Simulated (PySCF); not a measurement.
C3H5NO, SMILES N#CCCO. Geometry: PBE-D3(BJ)/def2-SVP. One conformer was computed; it need not be the lowest.

The numbers are results of PBE-D3(BJ)/def2-SVP (PySCF), not measurements.

Harmonic wavenumbers (cm⁻¹): 109, 158, 321, 383, 391, 516, 761, 953, 990, 1015, 1085, 1130, 1231, 1258, 1350, 1359, 1388, 1440, 2296, 2934, 2975, 3027, 3043, 3704. Rotational constants (GHz): 26.10, 2.275, 2.162; symmetry number 1.

Work out the zero-point energy and the ideal-gas rigid-rotor harmonic-oscillator thermochemistry at 298.15 K and 1 atm.

ZPE = ½ Σ hcν = ½ × 33817 cm⁻¹ = 202.27 kJ/mol. H − E(el) = 219.84 kJ/mol. Entropy in J/(mol K): translation 161.92, rotation 105.98, vibration 44.41, total 312.31. G − E(el) = 126.72 kJ/mol. Cp = 87.37 J/(mol K). Modes under 150 cm⁻¹ make the vibrational entropy uncertain.
